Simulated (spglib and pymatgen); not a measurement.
ErInAu in P-62m

Space group P-62m (No. 189); a = 7.625 Å, b = 7.625 Å, c = 3.983 Å, α = 90.00°, β = 90.00°, γ = 120.00°

```tsv
atom	site	symmetry	x	y	z
Er	3g	m2m	0.4043	0.4043	0.5000
In	3f	m2m	0.0000	0.2605	0.0000
Au	2c	-6..	0.3333	0.6667	0.0000
Au	1b	-62m	0.0000	0.0000	0.5000
```

### Question
List all atoms of the conventional cell.

### Answer
9 atoms, in fractional coordinates:

```json
[
 {"atom": "Er", "x": "0.0000", "y": "0.5957", "z": "0.5000"},
 {"atom": "Er", "x": "0.4043", "y": "0.4043", "z": "0.5000"},
 {"atom": "Er", "x": "0.5957", "y": "0.0000", "z": "0.5000"},
 {"atom": "In", "x": "0.0000", "y": "0.2605", "z": "0.0000"},
 {"atom": "In", "x": "0.2605", "y": "0.0000", "z": "0.0000"},
 {"atom": "In", "x": "0.7395", "y": "0.7395", "z": "0.0000"},
 {"atom": "Au", "x": "0.3333", "y": "0.6667", "z": "0.0000"},
 {"atom": "Au", "x": "0.6667", "y": "0.3333", "z": "0.0000"},
 {"atom": "Au", "x": "0.0000", "y": "0.0000", "z": "0.5000"}
]
```

Coordinates from mp-30375 of the Materials Project (computed, not measured). Worked out with spglib and pymatgen to 0.01 Å.
